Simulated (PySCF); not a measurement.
Ligand exchange on a metal centre used in film growth or etching (Nb F-OH). All species are isolated molecules in the gas phase. One relaxed conformer stands for each flexible species; it need not be the lowest.

Method: PySCF 2.14.0 with TPSSh-D3(BJ)/def2-TZVP // r2SCAN-D4/def2-SVP. 

| species | coordination number | HOMO–LUMO gap (eV) |
|---|---|---|
| 0 of 5 F replaced by OH | 5 | 7.27 |
| 1 of 5 F replaced by OH | 5 | 6.91 |
| 2 of 5 F replaced by OH ([Nb(F)3(OH)2]) | (withheld) | 6.37 |
| 3 of 5 F replaced by OH ([Nb(F)2(OH)3]) | 5 | 6.17 |
| 4 of 5 F replaced by OH | 5 | 6.07 |
| 5 of 5 F replaced by OH ([Nb(OH)5]) | (withheld) | (withheld) |

Question: Complete the blanks.

Answer: 
- 2 of 5 F replaced by OH ([Nb(F)3(OH)2]), coordination number: 5
- 5 of 5 F replaced by OH ([Nb(OH)5]), coordination number: 5
- 5 of 5 F replaced by OH ([Nb(OH)5]), HOMO–LUMO gap (eV): 5.63
